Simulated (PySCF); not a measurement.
Gas-phase reaction: Al + H + 3 F + NH₂ = AlF₃.NH₃

Computed with PySCF and rigid-rotor harmonic-oscillator thermochemistry at 1 bar. † marks an energy on the PBE0/def2-TZVP geometry and frequencies; other levels use their own. MP2 and CCSD(T) freeze the core. Open shells (unrestricted): Al (multiplicity 2), H (multiplicity 2), F (multiplicity 2), NH₂ (multiplicity 2); the rest are closed-shell singlets. Spin-orbit splitting is ignored; it lowers the true energy and changes the entropy of Al, F. Adducts (AlF₃.NH₃) have no counterpoise correction, and HF, PBE, BLYP, B3LYP and PBE0 lack dispersion. AlF₃.NH₃: computed as isolated molecules; such fragments, hydroxides, amides, oligomers or adducts are transient or little studied in the gas. MP2 isn't extrapolated to the basis-set limit. CCSD(T) isn't extrapolated to the basis-set limit. Warning, point group unlike the PBE0 one: AlF₃.NH₃ (PBE/def2-SVP).

```tsv
level	ΔH°(298 K), kJ
BLYP/def2-TZVP†	-2317
CCSD(T)/def2-SVP†	-2251
M06-2X/def2-TZVP†	?
MP2/def2-SVP†	?
PBE/def2-SVP	-2379
PBE/def2-TZVP†	?
PBE0/def2-QZVP†	-2317
PBE0/def2-SVP†	-2307
r2SCAN/def2-TZVP†	-2361
ωB97M-V/def2-TZVP†	?
ωB97X-V/def2-TZVP†	-2362
```

**Question.** Fill in the missing entries.

**Answer.** 
- M06-2X/def2-TZVP†, ΔH°(298 K), kJ: -2387
- MP2/def2-SVP†, ΔH°(298 K), kJ: -2360
- PBE/def2-TZVP†, ΔH°(298 K), kJ: -2361
- ωB97M-V/def2-TZVP†, ΔH°(298 K), kJ: -2366
